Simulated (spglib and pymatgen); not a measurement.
# VBiO$_{4}$: one structure

```cif
data_Bi4O16V4
_chemical_formula_sum 'V4 Bi4 O16'
_space_group_name_H-M_alt 'I41/amd :1'
_space_group_IT_number 141
_space_group_name_Hall 'I 4bw 2bw -1bw'
_cell_length_a 7.30151
_cell_length_b 7.30151
_cell_length_c 6.43808
_cell_angle_alpha 90.000
_cell_angle_beta 90.000
_cell_angle_gamma 90.000
loop_
_atom_site_label
_atom_site_type_symbol
_atom_site_symmetry_multiplicity
_atom_site_Wyckoff_symbol
_atom_site_fract_x
_atom_site_fract_y
_atom_site_fract_z
_atom_site_occupancy
V1 V 4 b 0.00000 0.00000 0.50000 1
Bi1 Bi 4 a 0.00000 0.00000 0.00000 1
O1 O 16 h 0.31847 0.00000 0.07928 1
```

**Question.** List the strongest reflections for Ag Kα radiation (λ = 0.560885 Å).

**Answer.** Simulated powder pattern, Ag Kα, λ = 0.560885 Å (kinematic, ideal powder, no thermal factors, no anomalous dispersion; the 30 strongest lines at most, above 1 %, up to 2θ = 30°):

| 2θ (°) | d (Å) | I/Imax (%) | hkl |
|---|---|---|---|
| 6.66 | 4.829 | 55 | (101) |
| 8.81 | 3.651 | 100 | (200) |
| 11.05 | 2.912 | 25 | (211) |
| 11.79 | 2.732 | 79 | (112) |
| 12.47 | 2.581 | 27 | (220) |
| 14.15 | 2.277 | 19 | (301) |
| 15.66 | 2.059 | 14 | (103) |
| 16.69 | 1.932 | 20 | (321) |
| 17.19 | 1.876 | 71 | (312) |
| 17.68 | 1.825 | 19 | (400) |
| 17.99 | 1.793 | 10 | (213) |
| 18.91 | 1.707 | 8.2 | (411) |
| 19.78 | 1.633 | 19 | (420) |
| 20.07 | 1.610 | 9.2 | (303)+(004) |
| 21.30 | 1.518 | 22 | (332) |
| 21.95 | 1.473 | 20 | (204)+(323) |
| 22.71 | 1.424 | 11 | (431)+(501) |
| 23.70 | 1.366 | 21 | (224)+(413) |
| 24.41 | 1.327 | 3.3 | (521) |
| 24.75 | 1.308 | 20 | (512) |
| 25.10 | 1.291 | 5.3 | (440) |
| 26.65 | 1.217 | 6.2 | (600) |
| 26.86 | 1.207 | 14 | (404)+(503) |
| 27.08 | 1.198 | 4.9 | (215) |
| 27.50 | 1.180 | 3.4 | (611) |
| 27.81 | 1.167 | 16 | (532) |
| 28.12 | 1.154 | 8.0 | (620) |
| 28.32 | 1.146 | 19 | (424)+(523) |
| 28.93 | 1.123 | 2.3 | (541) |
| 29.91 | 1.087 | 3.5 | (325)+(622) |

The structure is the DFT-relaxed one (GGA, GGA+U or r2SCAN) of Materials Project entry mp-545850. Analysis: spglib and pymatgen, 0.01 Å.
